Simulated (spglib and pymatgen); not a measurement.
Ba₃MnN₃: hexagonal, a = 8.2025 Å, b = 8.2025 Å, c = 5.5338 Å, α = 90.00°, β = 90.00°, γ = 120.00°.

Question: Give the spacings of the planes (133) and (323) and the angle between them.

Answer: d(133) = 1.347 Å, d(323) = 1.221 Å, angle between normals 17.1°; both lie in the zone [3 6 -7].

Question: Give the spacings of the planes (1 2 -1) and (3 -1 -1) and the angle between them.

Answer: d(1 2 -1) = 2.416 Å, d(3 -1 -1) = 2.416 Å, angle between normals 53.5°; both lie in the zone [-3 -2 -7].

Question: Give the spacings of the planes (-1 0 2) and (1 -1 0) and the angle between them.

Answer: d(-1 0 2) = 2.578 Å, d(1 -1 0) = 7.104 Å, angle between normals 100.5°; both lie in the zone [221].

Structure: Materials Project mp-9324, relaxed with DFT. Worked out with spglib and pymatgen to 0.01 Å.
